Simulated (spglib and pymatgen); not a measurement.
**YSnPd: one structure**

Space group Pnma (No. 62); a = 7.223 Å, b = 4.616 Å, c = 7.953 Å, α = β = γ = 90.00°

```tsv
atom	site	symmetry	x	y	z
Y	4c	.m.	0.4920	0.2500	0.2936
Sn	4c	.m.	0.1949	0.7500	0.4122
Pd	4c	.m.	0.2037	0.2500	0.5836
```

### Question
Which reflections appear in the electron diffraction pattern down [210]?

### Answer
one of each Friedel pair, out to 0.99 1/Å (kinematic intensities, thin crystal, no double diffraction; above 0.5 % of the strongest):

```json
[
 {"hkl": "1 -2 1", "g (1/Å)": "0.472", "d (Å)": "2.119", "I (%)": "6.0"},
 {"hkl": "1 -2 -1", "g (1/Å)": "0.472", "d (Å)": "2.119", "I (%)": "6.0"},
 {"hkl": "004", "g (1/Å)": "0.503", "d (Å)": "1.988", "I (%)": "30"},
 {"hkl": "1 -2 3", "g (1/Å)": "0.591", "d (Å)": "1.692", "I (%)": "15"},
 {"hkl": "1 -2 -3", "g (1/Å)": "0.591", "d (Å)": "1.692", "I (%)": "15"},
 {"hkl": "006", "g (1/Å)": "0.754", "d (Å)": "1.325", "I (%)": "100"},
 {"hkl": "1 -2 5", "g (1/Å)": "0.776", "d (Å)": "1.289", "I (%)": "47"},
 {"hkl": "1 -2 -5", "g (1/Å)": "0.776", "d (Å)": "1.289", "I (%)": "47"},
 {"hkl": "2 -4 0", "g (1/Å)": "0.910", "d (Å)": "1.099", "I (%)": "11"},
 {"hkl": "2 -4 2", "g (1/Å)": "0.944", "d (Å)": "1.060", "I (%)": "33"},
 {"hkl": "2 -4 -2", "g (1/Å)": "0.944", "d (Å)": "1.060", "I (%)": "33"},
 {"hkl": "1 -2 7", "g (1/Å)": "0.991", "d (Å)": "1.009", "I (%)": "0.9"},
 {"hkl": "1 -2 -7", "g (1/Å)": "0.991", "d (Å)": "1.009", "I (%)": "0.9"}
]
```

Coordinates from mp-1095628 of the Materials Project (computed, not measured). Analysis: spglib and pymatgen, 0.01 Å.
